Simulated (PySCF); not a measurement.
Gas-phase reaction: 2 Si₂H₆ ⇌ Si + 3 SiH₄

Energies from PySCF, thermal terms from the rigid-rotor harmonic-oscillator model, ideal gas at 1 bar. † marks an energy on the PBE0/def2-TZVP geometry and frequencies; other levels use their own. 6-31G* has spherical d functions here. Open shells (unrestricted): Si (multiplicity 3); the rest are closed-shell singlets. Spin-orbit splitting is ignored; it lowers the true energy and changes the entropy of Si. B3LYP is the form with VWN-RPA correlation.

```csv
level,"ΔH°(298 K), kJ"
B3LYP/6-31G*,___
M06-2X/def2-TZVP†,397
PBE/def2-TZVP†,414
PBE0/def2-QZVP†,412
r2SCAN/def2-TZVP†,___
ωB97M-V/def2-TZVP†,___
ωB97X-V/def2-TZVP†,420
```

**Question.** What belongs in the gaps?

**Answer.** 
- B3LYP/6-31G*, ΔH°(298 K), kJ: 369
- r2SCAN/def2-TZVP†, ΔH°(298 K), kJ: 416
- ωB97M-V/def2-TZVP†, ΔH°(298 K), kJ: 397
